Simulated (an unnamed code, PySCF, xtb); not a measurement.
Breaking a bond: SiC, triplet.

- GFN1-xTB (xtb)
- MRCISD+Q = FIC MRCISD+Q on CASSCF(8,8)/cc-pVDZ, frozen core (unnamed code)
- UKS-B3LYP/3-21G = PySCF with unrestricted B3LYP/3-21G

Total energies in hartree (comparable only within one method and basis):

```
R / Å  GFN1-xTB    MRCISD+Q  UKS-B3LYP/3-21G
-----  --------  ----------  ---------------
1.27   -3.30444  -326.53162       -325.35373
1.37   -3.50580  -326.66703       -325.49184
1.46   -3.60286  -326.74085       -325.56844
1.56   -3.65462  -326.78729       -325.61762
1.58   -3.66019  -326.79328       -325.62407
1.68   -3.67205  -326.81125       -325.64395
1.71   -3.67171  -326.81355       -325.64668
1.78   -3.66618  -326.81485       -325.64879
1.81   -3.66226  -326.81402       -325.64823
1.87   -3.65243  -326.81045       -325.64513
1.95   -3.63649  -326.80281       -325.63810
2.10   -3.60731  -326.78372       -325.62074
```

The scan ran from 1.27 to 6.94 Å; beyond the distances shown full CI changes its symmetry label. The unrestricted determinant behind UKS-B3LYP/3-21G is spin-contaminated at 1.95 to 2.10 Å (<S²> up to 2.3, against 2.00 for a pure triplet).
